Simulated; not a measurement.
# Ag(111) with 4 layers of random Ag-Ta, 2x2: scattering by chemical disorder, part 2 of 2

How strongly does chemical disorder scatter in Ag(111) with 4 layers of random Ag-Ta, 2x2?

unnamed code; plane-wave DFT, PBE, PAW files; ballistic transport by layer matching (Landauer), zero bias; PAW set soft_1.

So far. Step 3 (With 8 alloy layers): Over the solved energies the transmission per spin lies between 0.694 and 0.757, out of 3.27 channels of the lead on average (up to 3.33).

## (4) With 12 alloy layers

In 12 layers a share of 0.5 of the sites is given to Ta at random. A fresh draw is used; the growth of the resistance with length is what counts.

System of this step: Ag(111) with 12 layers of random Ag-Ta, 2x2. The cell holds 72 atoms: 48 Ag and 24 Ta. Its edges and angles: a = 5.779 Å, b = 5.779 Å, c = 42.465 Å, α = 90.0°, β = 90.0°, γ = 120.0°. It derives from Ag. Regions: lead, 24 atoms (24 Ag); scattering region, 48 atoms (24 Ta and 24 Ag). The structure is stacked along c, and the current runs across the ab planes.

input.yaml reads:

```yaml
crystal:
  lattice:
    - [5.7787594586, 0.0, 0.0]
    - [-2.8893797293, 5.0045524935, 0.0]
    - [0.0, 0.0, 42.4650360593]
  atoms:
    - { symbol: Ag, position: [0.0, 0.0, 0.0277777778] }
    - { symbol: Ag, position: [0.0, 0.5, 0.0277777778] }
    - { symbol: Ag, position: [0.5, 0.0, 0.0277777778] }
    - { symbol: Ag, position: [0.5, 0.5, 0.0277777778] }
    - { symbol: Ag, position: [0.1666666667, 0.3333333333, 0.0833333333] }
    - { symbol: Ag, position: [0.1666666667, 0.8333333333, 0.0833333333] }
    - { symbol: Ag, position: [0.6666666667, 0.3333333333, 0.0833333333] }
    - { symbol: Ag, position: [0.6666666667, 0.8333333333, 0.0833333333] }
    - { symbol: Ag, position: [0.3333333333, 0.1666666667, 0.1388888889] }
    - { symbol: Ag, position: [0.3333333333, 0.6666666667, 0.1388888889] }
    - { symbol: Ag, position: [0.8333333333, 0.1666666667, 0.1388888889] }
    - { symbol: Ag, position: [0.8333333333, 0.6666666667, 0.1388888889] }
    - { symbol: Ta, position: [0.0, 0.0, 0.1944444444] }
    - { symbol: Ag, position: [0.0, 0.5, 0.1944444444] }
    - { symbol: Ta, position: [0.5, 0.0, 0.1944444444] }
    - { symbol: Ta, position: [0.5, 0.5, 0.1944444444] }
    - { symbol: Ta, position: [0.1666666667, 0.3333333333, 0.25] }
    - { symbol: Ag, position: [0.1666666667, 0.8333333333, 0.25] }
    - { symbol: Ta, position: [0.6666666667, 0.3333333333, 0.25] }
    - { symbol: Ag, position: [0.6666666667, 0.8333333333, 0.25] }
    - { symbol: Ag, position: [0.3333333333, 0.1666666667, 0.3055555556] }
    - { symbol: Ag, position: [0.3333333333, 0.6666666667, 0.3055555556] }
    - { symbol: Ag, position: [0.8333333333, 0.1666666667, 0.3055555556] }
    - { symbol: Ag, position: [0.8333333333, 0.6666666667, 0.3055555556] }
    - { symbol: Ta, position: [0.0, 0.0, 0.3611111111] }
    - { symbol: Ta, position: [0.0, 0.5, 0.3611111111] }
    - { symbol: Ag, position: [0.5, 0.0, 0.3611111111] }
    - { symbol: Ag, position: [0.5, 0.5, 0.3611111111] }
    - { symbol: Ta, position: [0.1666666667, 0.3333333333, 0.4166666667] }
    - { symbol: Ta, position: [0.1666666667, 0.8333333333, 0.4166666667] }
    - { symbol: Ag, position: [0.6666666667, 0.3333333333, 0.4166666667] }
    - { symbol: Ag, position: [0.6666666667, 0.8333333333, 0.4166666667] }
    - { symbol: Ta, position: [0.3333333333, 0.1666666667, 0.4722222222] }
    - { symbol: Ta, position: [0.3333333333, 0.6666666667, 0.4722222222] }
    - { symbol: Ta, position: [0.8333333333, 0.1666666667, 0.4722222222] }
    - { symbol: Ta, position: [0.8333333333, 0.6666666667, 0.4722222222] }
    - { symbol: Ag, position: [0.0, 0.0, 0.5277777778] }
    - { symbol: Ta, position: [0.0, 0.5, 0.5277777778] }
    - { symbol: Ag, position: [0.5, 0.0, 0.5277777778] }
    - { symbol: Ta, position: [0.5, 0.5, 0.5277777778] }
    - { symbol: Ta, position: [0.1666666667, 0.3333333333, 0.5833333333] }
    - { symbol: Ta, position: [0.1666666667, 0.8333333333, 0.5833333333] }
    - { symbol: Ta, position: [0.6666666667, 0.3333333333, 0.5833333333] }
    - { symbol: Ag, position: [0.6666666667, 0.8333333333, 0.5833333333] }
    - { symbol: Ag, position: [0.3333333333, 0.1666666667, 0.6388888889] }
    - { symbol: Ag, position: [0.3333333333, 0.6666666667, 0.6388888889] }
    - { symbol: Ag, position: [0.8333333333, 0.1666666667, 0.6388888889] }
    - { symbol: Ta, position: [0.8333333333, 0.6666666667, 0.6388888889] }
    - { symbol: Ag, position: [0.0, 0.0, 0.6944444444] }
    - { symbol: Ag, position: [0.0, 0.5, 0.6944444444] }
    - { symbol: Ag, position: [0.5, 0.0, 0.6944444444] }
    - { symbol: Ag, position: [0.5, 0.5, 0.6944444444] }
    - { symbol: Ag, position: [0.1666666667, 0.3333333333, 0.75] }
    - { symbol: Ta, position: [0.1666666667, 0.8333333333, 0.75] }
    - { symbol: Ta, position: [0.6666666667, 0.3333333333, 0.75] }
    - { symbol: Ta, position: [0.6666666667, 0.8333333333, 0.75] }
    - { symbol: Ag, position: [0.3333333333, 0.1666666667, 0.8055555556] }
    - { symbol: Ag, position: [0.3333333333, 0.6666666667, 0.8055555556] }
    - { symbol: Ta, position: [0.8333333333, 0.1666666667, 0.8055555556] }
    - { symbol: Ta, position: [0.8333333333, 0.6666666667, 0.8055555556] }
    - { symbol: Ag, position: [0.0, 0.0, 0.8611111111] }
    - { symbol: Ag, position: [0.0, 0.5, 0.8611111111] }
    - { symbol: Ag, position: [0.5, 0.0, 0.8611111111] }
    - { symbol: Ag, position: [0.5, 0.5, 0.8611111111] }
    - { symbol: Ag, position: [0.1666666667, 0.3333333333, 0.9166666667] }
    - { symbol: Ag, position: [0.1666666667, 0.8333333333, 0.9166666667] }
    - { symbol: Ag, position: [0.6666666667, 0.3333333333, 0.9166666667] }
    - { symbol: Ag, position: [0.6666666667, 0.8333333333, 0.9166666667] }
    - { symbol: Ag, position: [0.3333333333, 0.1666666667, 0.9722222222] }
    - { symbol: Ag, position: [0.3333333333, 0.6666666667, 0.9722222222] }
    - { symbol: Ag, position: [0.8333333333, 0.1666666667, 0.9722222222] }
    - { symbol: Ag, position: [0.8333333333, 0.6666666667, 0.9722222222] }
kpoints:
  mp_grid: { grid: [4, 4, 1] }
hamiltonian:
  xc: pbe
  pseudopotentials: { kind: paw, paw: { folder: soft_1 } }
scf:
  occupations: { method: fermi_dirac, width: 0.1 }
output:
  transmission: { leads: [[0, 4]], kmesh: [8, 8], e_range: [-0.05, 0.05], de: 0.05 }
  write_potential: true
  write_density: true
  volumetric_format: npy
```

Launch:

```sh
dft run input.yaml --threads 4 --pin off --max-ram 15360MiB --backend cpu --events-out ev --progress --plain --runs-dir out
```

Numbers of over 12 decimals in the logs are rounded to 6 here.

Output:

```text
[...]
Crystal: 72 atoms, lattice volume = 1228.093 Å³
Basis set: ecut = 420 eV, 24081 PW (Γ)
Bands: 735, of which v1, the nominal top of the filled ones, is band 612 counted from 1 (611 counted from 0)
Symmetry: 1 space group operations
[...]
k-points: 10 of 16 (time reversal used)
[...]
SCF iter   1: F=—  HF=-602901.139458 eV  |F-HF|=—  |Δ(HF+E_count)|=         —  Δρ=2.29e-1  dr2=6.45e3  ethr=3.10e-3  ⟨swp⟩=4.0  Hψ=20991  notcnv=0  defer=133
[...]
SCF iter  14: F=-602729.489776 eV  HF=-602729.489776 eV  |F-HF|=6.45e-8  |Δ(HF+E_count)|=   3.21e-8  Δρ=1.06e-6  dr2=6.71e-8  ethr=8.17e-12  ⟨swp⟩=8.8  Hψ=24162  notcnv=0
SCF 1 converged in 14 iterations: F = -602729.489776 eV  dr2 = 6.71e-8
[...]
transmission: 216 of 2142 steps passed
transmission: 432 of 2142 steps passed
[...]
transmission: 2142 of 2142 steps passed
SCF converged after 14 iterations
Free energy (F): -602729.489776 eV
[...]
Internal energy: -602727.919378 eV  (E = F + TS)
E sigma→0 (E₀):  -602728.704577 eV
Entropy (-TS):   -1.570398 eV (-21.811 meV/atom)
Fermi energy:    18.374647 eV
[...]
--- Band table (eV; the first three rows and the last of 10) ---
  k-point 0: bands = [... 608 lower, 18.5766, 18.6411, 18.6520, 18.6701, 18.6764, 18.7010, 18.7105, 18.7622, ... 119 higher]
  k-point 1: bands = [... 608 lower, 18.2978, 18.3366, 18.3651, 18.4035, 18.4545, 18.5121, 18.5272, 18.5897, ... 119 higher]
  k-point 2: bands = [... 608 lower, 18.1196, 18.1433, 18.1520, 18.1905, 18.1953, 18.2786, 18.3127, 18.3345, ... 119 higher]
  k-point 9: bands = [... 608 lower, 18.1636, 18.2132, 18.2160, 18.2757, 18.2848, 18.3079, 18.3702, 18.3997, ... 119 higher]
--- Transmission ---
  basis      : 253 plane waves across, 63 finite elements along
  points     : 34, standing for a mesh of 8 x 8
[...]
channels       : 3.234375e0 a spin
[...]
junction   : crystal 0 to crystal 0, 0.70 to 40.80 Å
    transmission   : 4.634370e-1 a spin
[...]
```

Elapsed: 13 min, on 4 threads of Intel Xeon Platinum 8488C (Sapphire Rapids), shared host; peak memory 7.6 GiB.

Numbers from this step:

```
free energy                                   : -602729.4898 eV
energy at zero smearing                       : -602728.7046 eV
Fermi energy                                  : 18.37 eV
transmission per spin nearest the Fermi level : 0.4634
step of the lead's potential                  : 16.8 meV
```

Per spin. The transmission, zone mean by energy, zero at the Fermi level:

| energy (eV) | transmission, zone mean |
| --- | --- |
| -0.0500 | 0.516 |
| 0.0000 | 0.463 |
| 0.0500 | 0.602 |

Over the solved energies the transmission per spin lies between 0.463 and 0.602, out of 3.27 channels of the lead on average (up to 3.33).

## (5) Resistance against length

This step: plane-wave DFT, PBE, PAW files; ballistic transport by layer matching (Landauer), zero bias; residual resistivity from the slope of the area resistance, atoms on the host's lattice; PAW set soft_1.

Numbers from this step:

* resistivity: 190.5 µΩ cm
* intercept: 0.4941 fΩ m²
* scatter about the fit: 0.07142 fΩ m²

Resistance, by row:

| run | length (Å) | T | channels N | RA (fΩ m²) |
| --- | --- | --- | --- | --- |
| n4 | 9.437 | 1.071 | 3.266 | 2.342 |
| n8 | 18.87 | 0.7273 | 3.266 | 3.989 |
| n12 | 28.31 | 0.5271 | 3.266 | 5.938 |

Area resistance against length of the alloy:

| length of the alloy (Å) | area resistance (fΩ m²) |
| --- | --- |
| 9.44 | 2.34 |
| 18.87 | 3.99 |
| 28.31 | 5.94 |

The area resistance goes from 2.3 to 5.9 fΩ m² between 9.4 and 28.3 Å, a slope of 191 µΩ cm.

By hand from the end points: (5.938 − 2.342) fΩ m² / (28.31 − 9.44) Å = 191 µΩ cm, since 1 fΩ m² per Å is 1000 µΩ cm.

## (6) Results

| Property | Result |
| --- | --- |
| resistivity from the slope | 191 µΩ cm |
| area resistance over 9.44 Å | 2.34 fΩ m² |
| area resistance over 18.9 Å | 3.99 fΩ m² |
| area resistance over 28.3 Å | 5.94 fΩ m² |

The slope gives 191 µΩ cm. The points scatter by 0.071 fΩ m² about the line, with one random draw a length in a 2x2 cell, so the slope is a rough value. Read with a model of isotropic scattering on a spherical Fermi surface and the lead's 0.87×10¹⁵ S/m², this slope means a mean free path near 4.5 Å (a rough figure, since the alloy's own channel count differs); over these lengths the model's slope is within 3 % of its bulk resistivity, though a free path of a few ångströms strains the picture. The atoms sit on the host's lattice, so scattering by size misfit is left out. With 50 % of Ta, whose own structure is another, this is a hypothetical phase. Spin-orbit coupling is left out, which matters for Ta. A lead's potential steps by up to 32 meV from period to period, which the log calls too much, so longer leads could move the result.

[Logs are printed without paths, hosts, clocks, repeated set-up lines and the standing remarks that a program may print on its own settings, such as how far it seeks lower states.]

[Hosts, paths, dates, database ids (printed as entryN), source tags and the programs' standing remarks are cut or masked in the printed files.]
